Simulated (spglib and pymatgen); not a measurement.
# Hf6Zn16Cu7: one structure

Space group Fm-3m (No. 225); a = 12.063 Å, b = 12.063 Å, c = 12.063 Å, α = 90.00°, β = 90.00°, γ = 90.00°

```json
[
 {"atom": "Hf", "site": "24e", "symmetry": "4m.m", "x": "0.0000", "y": "0.0000", "z": "0.3077"},
 {"atom": "Zn", "site": "32f", "symmetry": ".3m", "x": "0.1196", "y": "0.1196", "z": "0.1196"},
 {"atom": "Zn", "site": "32f", "symmetry": ".3m", "x": "0.3339", "y": "0.3339", "z": "0.3339"},
 {"atom": "Cu", "site": "4a", "symmetry": "m-3m", "x": "0.0000", "y": "0.0000", "z": "0.0000"},
 {"atom": "Cu", "site": "24d", "symmetry": "m.mm", "x": "0.0000", "y": "0.2500", "z": "0.2500"}
]
```

Primitive lattice vectors (Å):
```
0.0000  6.0316  6.0316
6.0316  0.0000  6.0316
6.0316  6.0316  0.0000
```

### Question
Give the reciprocal lattice vectors (with 2π) and the volume of the Brillouin zone.

### Answer
rows in 1/Å:
```
-0.5209   0.5209   0.5209
 0.5209  -0.5209   0.5209
 0.5209   0.5209  -0.5209
```

Zone volume 0.5652 Å⁻³.

### Question
Reduce the Γ-centred 8×8×8 Monkhorst–Pack mesh by symmetry and time reversal: how many points are left?

### Answer
29 of 512.

### Question
Give a standard band path and its points in this reciprocal basis.

### Answer
One answer among several that fit: the path of Hinuma et al. (seekpath, lattice type cF2): Γ–X, X–U, K–Γ, Γ–L, L–W, W–X.

```
point      k1      k2      k3
-----  ------  ------  ------
Γ      0.0000  0.0000  0.0000
X      0.5000  0.0000  0.5000
U      0.6250  0.2500  0.6250
K      0.3750  0.3750  0.7500
L      0.5000  0.5000  0.5000
W      0.5000  0.2500  0.7500
```

Coordinates from mp-1194036 of the Materials Project (computed, not measured). (spglib and pymatgen; tolerance 0.01 Å.)
